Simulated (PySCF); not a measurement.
Gas-phase reaction: 2 InCl + 2 HCl ⇌ InCl3 + InH2Cl

Computed with PySCF and rigid-rotor harmonic-oscillator thermochemistry at 1 bar. † marks an energy on the PBE0/def2-TZVP geometry and frequencies. MP2 and CCSD(T) freeze the core. All species are closed-shell singlets. In: scalar-relativistic def2 core potential, no spin-orbit coupling. InH2Cl: computed as isolated molecules; such fragments, hydroxides, amides, oligomers or adducts are transient or little studied in the gas. MP2 isn't extrapolated to the basis-set limit; its ΔH°(298 K) is -89.5 kJ in def2-SVP and -36.9 kJ in def2-TZVPP. CCSD(T) isn't extrapolated to the basis-set limit; its ΔH°(298 K) is -58.1 kJ in def2-SVP and -44.1 kJ in def2-TZVPP. The harmonic model lacks anharmonicity and excited electronic states, which grow with temperature; levels with a mode under 35 cm⁻¹ are left out. Soft modes under 120 cm⁻¹ make the harmonic entropy rough for InCl3.

```json
[
 {"level": "CCSD(T)/def2-TZVPP†", "ΔE electronic, kJ": "-41", "ΔH°(298 K), kJ": "-44", "ΔS°(298 K), J/K": "-253", "ΔG°(1600 K), kJ": "343"},
 {"level": "MP2/def2-TZVPP†", "ΔE electronic, kJ": "-34", "ΔH°(298 K), kJ": "-37", "ΔS°(298 K), J/K": "-253", "ΔG°(1600 K), kJ": "350"},
 {"level": "r2SCAN/def2-TZVP†", "ΔE electronic, kJ": "-61", "ΔH°(298 K), kJ": "-64", "ΔS°(298 K), J/K": "-253", "ΔG°(1600 K), kJ": "323"},
 {"level": "LDA/def2-TZVP†", "ΔE electronic, kJ": "-72", "ΔH°(298 K), kJ": "-75", "ΔS°(298 K), J/K": "-253", "ΔG°(1600 K), kJ": "312"},
 {"level": "ωB97X-V/def2-TZVP†", "ΔE electronic, kJ": "-79", "ΔH°(298 K), kJ": "-82", "ΔS°(298 K), J/K": "-253", "ΔG°(1600 K), kJ": "305"}
]
```
ΔH° is lowest at ωB97X-V/def2-TZVP† and highest at MP2/def2-TZVPP†. No reference value is set beside these.
